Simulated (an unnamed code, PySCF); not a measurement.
Gas-phase reaction in SMILES: C[SiH2]CC(C)=O + 6 [H][H] (H2) -> 4 C (CH4) + O (H2O) + [SiH4] (SiH4)
Geometries: B3LYP-D3(BJ)/def2-TZVP minima from the unnamed code, one conformer each, not searched for the lowest.

Quantity: energy of full hydrogenation (enthalpy at 298 K, with B3LYP-D3(BJ) rigid-rotor harmonic-oscillator terms from PySCF), in kcal/mol. Cores are frozen in the correlated levels unless marked. No spin-orbit coupling. Non-relativistic. Basis-set limits of correlation are two-point, X^-3; Hartree-Fock from the larger set.

```
level                                 program  energy of full hydrogenation (kcal/mol)
------------------------------------  -------  ---------------------------------------
CCSD/aug-cc-pV(T+d)Z                  unnamed                                        ?
CCSD(T)/CBS(cc-pV(T+d)Z,cc-pV(Q+d)Z)  unnamed                                        ?
```

Task: Fill in the missing entries.

Result: 
- CCSD/aug-cc-pV(T+d)Z, energy of full hydrogenation (kcal/mol): -70.1
- CCSD(T)/CBS(cc-pV(T+d)Z,cc-pV(Q+d)Z), energy of full hydrogenation (kcal/mol): -64.2
